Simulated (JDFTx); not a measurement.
```json
{
  "surface": "YGe(110), Ge outermost, slab composition Y4Ge4",
  "bulk": "YGe, Cmcm, lattice of mp-9971 (not re-optimised)",
  "slab": "8 atoms in 8 planes, 1x1, 7.1 Å between the outermost planes",
  "in-plane cell": "3.955 × 5.774 Å, 22.83 Å²",
  "cell_height": "23.3 Å",
  "sampling": "6×4×1 k mesh, Fermi smearing 0.01 Ha, no spin polarisation"
}
```

Whether this polymorph is the ambient one wasn't checked.

Profiles through the double layer of this slab, charged, in CANDLE, acetonitrile, 1 M KF; PBE, GBRV ultrasoft potentials, plane waves to 20/100 Ha, JDFTx (a modified build). z is the height above the outermost atoms, φ the plane-averaged electrostatic potential energy of an electron (zero in the bulk liquid), ρ_b the bound charge of solvent and ions, s the cavity shape function (0 in the solid, 1 in the liquid).

| z (Å) | n (e/Å³) | s | φ (eV) | ρ_b (10⁻³ e/Å³) |
|---|---|---|---|---|
| 0.87 | 0.0670 | 0.00 | -1.237 | -1.49 |
| 1.34 | 0.0232 | 0.01 | -0.538 | -3.40 |
| 1.80 | 0.0073 | 0.04 | -0.135 | -1.10 |
| 2.27 | 0.0022 | 0.14 | -0.052 | 0.82 |
| 2.74 | 0.0006 | 0.27 | -0.032 | 0.48 |
| 3.20 | 0.0002 | 0.41 | -0.022 | 0.12 |
| 3.67 | 0.0001 | 0.55 | -0.016 | 0.01 |
| 4.13 | 0.0000 | 0.69 | -0.012 | -0.01 |
| 4.60 | 0.0000 | 0.83 | -0.010 | -0.01 |
| 5.07 | 0.0000 | 0.94 | -0.008 | -0.01 |
| 5.53 | 0.0000 | 0.99 | -0.006 | -0.01 |
| 6.00 | 0.0000 | 1.00 | -0.005 | -0.01 |
| 6.46 | 0.0000 | 1.00 | -0.004 | 0.00 |
| 6.93 | 0.0000 | 1.00 | -0.003 | 0.00 |
| 7.40 | 0.0000 | 1.00 | -0.003 | 0.00 |
| 7.86 | 0.0000 | 1.00 | -0.002 | 0.00 |

### Question
Is the electrode positively or negatively charged, and roughly by how much?

### Answer
Positively: σ = 3.6 μC/cm² per face. The liquid's bound charge is of the opposite sign overall, and far from the surface φ decays with the screening length (2.1 Å).
